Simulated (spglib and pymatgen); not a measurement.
```cif
data_CaPd
_chemical_formula_sum 'Ca1 Pd1'
_space_group_name_H-M_alt 'Pm-3m'
_space_group_IT_number 221
_space_group_name_Hall '-P 4 2 3'
_cell_length_a 3.50569
_cell_length_b 3.50569
_cell_length_c 3.50569
_cell_angle_alpha 90.000
_cell_angle_beta 90.000
_cell_angle_gamma 90.000
loop_
_atom_site_label
_atom_site_type_symbol
_atom_site_symmetry_multiplicity
_atom_site_Wyckoff_symbol
_atom_site_fract_x
_atom_site_fract_y
_atom_site_fract_z
_atom_site_occupancy
Ca1 Ca 1 a 0.00000 0.00000 0.00000 1
Pd1 Pd 1 b 0.50000 0.50000 0.50000 1
```

**Question.** Decompose the zone-centre vibrations into irreducible representations and say which are IR or Raman active.

**Answer.** Point group m-3m, 2 atoms in the primitive cell, 6 modes. Γ = 2T1u. Acoustic: T1u. IR active: T1u. Raman active: none. Silent: none. (Labels as in phonopy's character tables, standard setting.)

**Question.** Which tensor components does the point group allow?

**Answer.** 
```
Property                                                                               Result
------------------------  -------------------------------------------------------------------
Point group                                                                              m-3m
Centre of inversion                                                                       yes
Chiral (Sohncke) group                                                                     no
Spontaneous polarisation                                                            forbidden
Dielectric tensor                                       1 independent; non-zero ε11, ε22, ε33
Piezoelectric tensor                                                                 all zero
Elastic tensor            3 independent; non-zero C11, C12, C13, C22, C23, C33, C44, C55, C66
```

(Cartesian frame: a along x, b in the xy plane; Voigt indices.)

Structure: Materials Project mp-213, relaxed with DFT. (spglib and pymatgen; tolerance 0.01 Å.)
